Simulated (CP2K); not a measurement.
A self-consistent single point of the (111) slab of Si (cut from a parent of space group no. 227; 4 atoms in the cell) with CP2K.

Method: PBEsol, GPW, DZVP-MOLOPT-SR-GTH basis, GTH-PBE potentials (GTH_POTENTIALS) run with CP2K.

The change in words: vacuum of 6 angstrom (first run: 14 Å); SURFACE_DIPOLE_CORRECTION: default → T. Reference geometry:
```yaml
crystal:
  lattice:
    - [3.82878, 0.00000, 0.00000]
    - [1.91439, 3.31582, 0.00000]
    - [0.00000, 0.00000, 19.47089]
  atoms:
    - { symbol: Si, position: [0.25000, 0.25000, 0.35951] }
    - { symbol: Si, position: [0.25000, 0.25000, 0.47993] }
    - { symbol: Si, position: [0.58333, 0.58333, 0.52007] }
    - { symbol: Si, position: [0.58333, 0.58333, 0.64049] }
```

Reference input (self-consistent single point, DFT PBEsol, GPW, DZVP-MOLOPT-SR-GTH basis, GTH-PBE potentials (GTH_POTENTIALS)): CUTOFF = 400 Ry; REL_CUTOFF = 50 Ry; SMEAR/METHOD = FERMI_DIRAC; ELECTRONIC_TEMPERATURE = 116.05 K; KPOINTS/SCHEME = MONKHORST-PACK 3 3 1; XC_FUNCTIONAL = PBE:PBESOL; Si/BASIS_SET = DZVP-MOLOPT-SR-GTH-q4; Si/POTENTIAL = GTH-PBE-q4; METHOD = GPW; EPS_DEFAULT = 1e-11; NGRIDS = 4; SCF_GUESS = ATOMIC. This run's input differs from it in these lines:

```diff
@@ -11,2 +11,4 @@
     POTENTIAL_FILE_NAME GTH_POTENTIALS
+    SURFACE_DIPOLE_CORRECTION T
+    SURF_DIP_DIR Z
     &QS
@@ -67,3 +69,3 @@
       B 1.91438800 3.31581800 0.00000000
-      C 0.00000000 0.00000000 19.47089500
+      C 0.00000000 0.00000000 11.47089300
       PERIODIC XYZ
@@ -72,6 +74,6 @@
       SCALED
-      Si       0.25000000     0.25000000     0.35951100
-      Si       0.25000000     0.25000000     0.47993200
-      Si       0.58333300     0.58333300     0.52006800
-      Si       0.58333300     0.58333300     0.64048900
+      Si       0.25000000     0.25000000     0.26153200
+      Si       0.25000000     0.25000000     0.46593600
+      Si       0.58333300     0.58333300     0.53406400
+      Si       0.58333300     0.58333300     0.73846800
     &END COORD
```

Output, abridged:

```
 SCF WAVEFUNCTION OPTIMIZATION

  Step     Update method      Time    Convergence         Total energy    Change

 *******************************************************************************
 *   ___                                                                       *
 *  /   \                                                                      *
 * [ABORT]                                                                     *
 *  \___/       Dipole correction needs more vacuum space above the surface    *
 *    |                                                                        *
   [... lines left out ...]
 * / \                                                    surface_dipole.F:207 *
 *******************************************************************************

 ===== Routine Calling Stack =====

            9 calc_dipsurf_potential
            8 qs_ks_build_kohn_sham_matrix
            7 rebuild_ks_matrix
            6 qs_ks_update_qs_env
            5 scf_env_do_scf_inner_loop
            4 scf_env_do_scf
            3 qs_energies
            2 qs_forces
            1 CP2K
Abort(1) on node 0 (rank 0 in comm 0): application called MPI_Abort(MPI_COMM_WORLD, 1) - process 0
```

The program stopped with an error. 

The starting cell has typed, rounded lattice constants, without a prior relaxation at this level. The slab is cut from that crystal, and its faces are unrelaxed. Its lattice was rescaled by up to half a per cent. Values carry the incompleteness of an atom-centred basis. The potentials were made for another functional than the one used.
